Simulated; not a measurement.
# Quick settings and what they miss: LuPb2 (P1, 3 atoms in the cell)

Self-consistent single point.

```
CELL_PARAMETERS angstrom
     -1.94745     1.94745     5.53635
      1.94745    -1.94745     5.53635
      1.94745     1.94745    -5.53635
ATOMIC_POSITIONS crystal
  Lu 0.99403 0.00727 0.99863
  Pb 0.34099 0.33780 0.00368
  Pb 0.66498 0.65493 0.99769
```

Method: PBEsol, default PAW files made with PBE (plane waves).

Base settings: basis.ecutwfc = 420 eV; kpoints.mp_grid.grid = 7 7 9; hamiltonian.xc = pbesol; hamiltonian.pseudopotentials = {kind: paw} (the program's default PAW files); scf.occupations.method = cold; scf.occupations.width = 0.272 eV.

Tight run (finer mesh or higher cutoff; not a proven limit): basis.ecutwfc: 420 eV → 590 eV; kpoints.mp_grid.grid: 7 7 9 → 10 10 13; scf.convergence.dr2_threshold: default (1e-07 eV) → 1e-09 eV. It gave Fermi level (on the code's own zero) 12.63 eV; pressure -1.57 GPa; largest force (vector length) 0.152 eV/Å.

Quick runs, as changes from the base:
- A: the base itself
- B: basis.ecutwfc: 420 eV → 210 eV; kpoints.mp_grid.grid: 7 7 9 → 4 4 4
- C: basis.ecutwfc: 420 eV → 210 eV; kpoints.mp_grid.grid: 7 7 9 → 8 8 8
- D: kpoints.mp_grid.grid: 7 7 9 → 4 4 4; scf.occupations.method: cold → fermi_dirac; scf.occupations.width: 0.272 eV → 0.5 eV
- E: basis.ecutwfc: 420 eV → 250 eV; kpoints.mp_grid.grid: 7 7 9 → 6 6 6; kpoints.mp_grid.shift: default → 0.5 0.5 0.5; scf.convergence.dr2_threshold: default (1e-07 eV) → 0.0001 eV
- F: basis.ecutwfc: 420 eV → 295 eV; kpoints.mp_grid.grid: 7 7 9 → 4 4 4; scf.occupations.method: cold → fermi_dirac; scf.occupations.width: 0.272 eV → 0.2 eV; scf.convergence.dr2_threshold: default (1e-07 eV) → 0.001 eV

Energies are extrapolated to zero smearing width, which holds to low order in the width alone.

The count of work is k-points × plane waves × bands × iterations; it is no time. 

Pressures in the table are the program's without its Pulay estimate, at a fixed set of plane waves; the tight run's value above holds the estimate.

The starting cell comes from a database of computed structures (which also holds hypothetical and non-ambient phases and stackings), without a prior relaxation at this level. Its atoms were displaced at random from the sites of space group no. 139.

| run | energy less tight (meV/atom) | pressure less tight (GPa) | largest miss in a force vector (eV/Å) | count of work / tight |
|---|---|---|---|---|
| A | 2.7 | -0.03 | 0.031 | 0.17 |
| B | 4194.9 | -134.96 | 0.301 | 0.0096 |
| C | 4204.6 | -135.31 | 0.151 | 0.069 |
| D | -24.4 | 1.07 | 0.037 | 0.032 |
| E | 680.1 | -33.03 | 0.034 | 0.027 |
| F | 47.5 | -3.52 | 0.130 | 0.012 |

Among the runs at the tight run's level, the energy misses run from 2.7 to 4204.6 meV/atom.

Keys are those of the program.
